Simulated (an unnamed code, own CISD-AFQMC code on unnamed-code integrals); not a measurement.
CH2Si, SMILES `C=[Si]` (lower singlet) (charge 0, multiplicity 1). This singlet lies 1.69 eV below the relaxed triplet at the level composite: frozen-core CCSD(T) with HF/cc-pVQZ and the correlation energy extrapolated as X^-3 from cc-pVTZ and cc-pVQZ, plus phaseless AFQMC minus CCSD(T) in cc-pVTZ // B3LYP-D3(BJ)/def2-TZVP (unnamed code).

Cartesian coordinates (Å):
```xyz
4

C     -0.1253     0.0017     0.0053
Si     1.5791    -0.0146    -0.0663
H     -0.7203     0.9136     0.0151
H     -0.7335    -0.9007     0.0460
```
Charge 0, multiplicity 1.

Frozen-core correlation energies in cc-pVDZ at a geometry from B3LYP-D3(BJ)/def2-TZVP, on an HF energy of -327.87616 Ha (<S^2> = 0.00, restricted and unstable towards unrestricted orbitals). Wave-function levels are from the unnamed code, the walk from an own CISD-AFQMC code on the unnamed code integrals (time step 0.005/Ha, trial state from CCSD amplitudes, largest double 0.14).

| level | correlation energy (mHa) |
|---|---|
| MP2 | -215.5 |
| CCSD | -245.0 |
| CCSD(T) | -254.6 |
| CCSDTQ | -256.3 |

Q: What correlation energy does phaseless AFQMC give, and where does it lie among these levels?

A: -255.9 ± 0.4 mHa (one standard error). AFQMC minus each level: MP2 -40.4 mHa, CCSD -10.9 mHa, CCSD(T) -1.3 mHa, CCSDTQ +0.4 mHa.
